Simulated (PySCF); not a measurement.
Gas-phase reaction: GaH3 + 2 N = GaNH2 + NH

Method: PySCF energies plus ideal-gas RRHO corrections (1 bar). † marks an energy on the PBE0/def2-TZVP geometry and frequencies; other levels use their own. CCSD(T) freezes the core. 6-31G* has spherical d functions here. Open shells (unrestricted): N (multiplicity 4), NH (multiplicity 3); the rest are closed-shell singlets. Ga: all electrons, no relativistic terms. GaH3, GaNH2: computed as isolated molecules; such fragments, hydroxides, amides, oligomers or adducts are transient or little studied in the gas. CCSD(T) isn't extrapolated to the basis-set limit; its ΔH°(298 K) is -526.1 kJ in def2-SVP and -578.4 kJ in def2-TZVPP. The harmonic model lacks anharmonicity and excited electronic states, which grow with temperature; levels with a mode under 35 cm⁻¹ are left out.

ΔH° and ΔS° at 298 K: BLYP/def2-TZVP† -691 kJ, -93 J/K; CCSD(T)/def2-TZVPP† -578 kJ, -93 J/K; HF/6-31G* -224 kJ, -94 J/K; M06-2X/def2-TZVP† -642 kJ, -93 J/K; PBE0/def2-SVP† -632 kJ, -93 J/K.

Question: With the heat capacities included, give log10 K (1 bar) at 500, 1600, 1800, 2000, 2500 K from BLYP/def2-TZVP†, CCSD(T)/def2-TZVPP†, HF/6-31G*, M06-2X/def2-TZVP†, PBE0/def2-SVP†.

Answer: 
| T (K) | BLYP/def2-TZVP† | CCSD(T)/def2-TZVPP† | HF/6-31G* | M06-2X/def2-TZVP† | PBE0/def2-SVP† |
|---|---|---|---|---|---|
| 500 | 67.3 | 55.5 | 18.4 | 62.2 | 61.2 |
| 1600 | 17.3 | 13.6 | 1.9 | 15.7 | 15.4 |
| 1800 | 14.7 | 11.4 | 1.0 | 13.3 | 13.0 |
| 2000 | 12.6 | 9.7 | 0.3 | 11.4 | 11.1 |
| 2500 | 8.9 | 6.6 | -1.0 | 7.9 | 7.7 |
